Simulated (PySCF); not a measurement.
Gas-phase reaction: S + SF2 ⇌ 2 SF

Method: PySCF energies (xtb for GFN2) plus ideal-gas RRHO corrections (1 bar). Table values come from the NASA 1993 polynomials. † marks an energy on the PBE0/def2-TZVP geometry and frequencies; other levels use their own. MP2 freezes the core. Open shells (unrestricted): S (multiplicity 3, electronic degeneracy 9), SF (multiplicity 2, electronic degeneracy 4); the rest are closed-shell singlets. GFN2 has no spin-polarisation term. Spin-orbit splitting is ignored; it lowers the true energy and changes the entropy of S, SF. For this reaction the table lies outside the span of B3LYP, CCSD(T), M06-2X, MP2, PBE0, r2SCAN, ωB97M-V, ωB97X-V in their largest bases here; which side is off was not settled. MP2 isn't extrapolated to the basis-set limit; its ΔH°(298 K) is 37.6 kJ in def2-SVP and 40.2 kJ in def2-TZVPP. The harmonic model lacks anharmonicity and excited electronic states, which grow with temperature; levels with a mode under 35 cm⁻¹ are left out. The table's entry may be an old estimate for SF2, SF (not checked at source).

log10 K (1 bar standard state):

```
T (K)  table  GFN2-xTB  HF/def2-TZVP†  M06-2X/def2-TZVP†  MP2/def2-SVP†  PBE/def2-SVP
-----  -----  --------  -------------  -----------------  -------------  ------------
600     -2.7       2.8           -1.6               -0.4           -1.9           1.1
800     -1.7       2.4           -0.9                0.0           -1.1           1.1
1200    -0.7       2.0           -0.2                0.4           -0.3           1.1
1600    -0.2       1.7            0.1                0.6            0.0           1.1
2500     0.3       1.4            0.5                0.8            0.4           1.1
```
Ten kJ in ΔG° is worth 0.87 decades in K at 600 K and 0.21 at 2500 K.
